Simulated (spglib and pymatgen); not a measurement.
A powder of I is tetragonal.

Simulated powder pattern, Cu Kα, λ = 1.54184 Å (kinematic, ideal powder, no thermal factors, no anomalous dispersion; the 18 strongest lines at most, above 1 %, up to 2θ = 90°):

```json
[
 {"2θ (°)": "20.83", "I/Imax (%)": "60"},
 {"2θ (°)": "29.53", "I/Imax (%)": "100"},
 {"2θ (°)": "39.39", "I/Imax (%)": "23"},
 {"2θ (°)": "42.32", "I/Imax (%)": "37"},
 {"2θ (°)": "42.39", "I/Imax (%)": "9.2"},
 {"2θ (°)": "44.97", "I/Imax (%)": "31"},
 {"2θ (°)": "56.93", "I/Imax (%)": "7.6"},
 {"2θ (°)": "59.24", "I/Imax (%)": "14"},
 {"2θ (°)": "61.29", "I/Imax (%)": "12"},
 {"2θ (°)": "61.45", "I/Imax (%)": "12"},
 {"2θ (°)": "65.43", "I/Imax (%)": "20"},
 {"2θ (°)": "73.44", "I/Imax (%)": "14"},
 {"2θ (°)": "73.49", "I/Imax (%)": "7.2"},
 {"2θ (°)": "79.36", "I/Imax (%)": "5.9"},
 {"2θ (°)": "84.76", "I/Imax (%)": "2.5"},
 {"2θ (°)": "85.07", "I/Imax (%)": "5.0"},
 {"2θ (°)": "88.51", "I/Imax (%)": "4.6"},
 {"2θ (°)": "88.65", "I/Imax (%)": "9.2"}
]
```

Q: What lattice and cell parameters give these lines?

A: Centring I, a = 3.2349 Å, b = 3.2349 Å, c = 8.5296 Å, α = 90.00°, β = 90.00°, γ = 90.00°. Lines: 20.83° (002), 29.53° (101), 39.39° (110), 42.32° (103), 42.39° (004), 44.97° (112), 56.93° (200), 59.24° (114), 61.29° (202), 61.45° (105), 65.43° (211), 73.44° (213), 73.49° (204), 79.36° (116), 84.76° (220), 85.07° (107), 88.51° (222), 88.65° (215). The structure behind the pattern has space group I4/mmm (No. 139); the lines alone need not fix it.

Coordinates from mp-601148 of the Materials Project (computed, not measured). (spglib and pymatgen; tolerance 0.01 Å.)
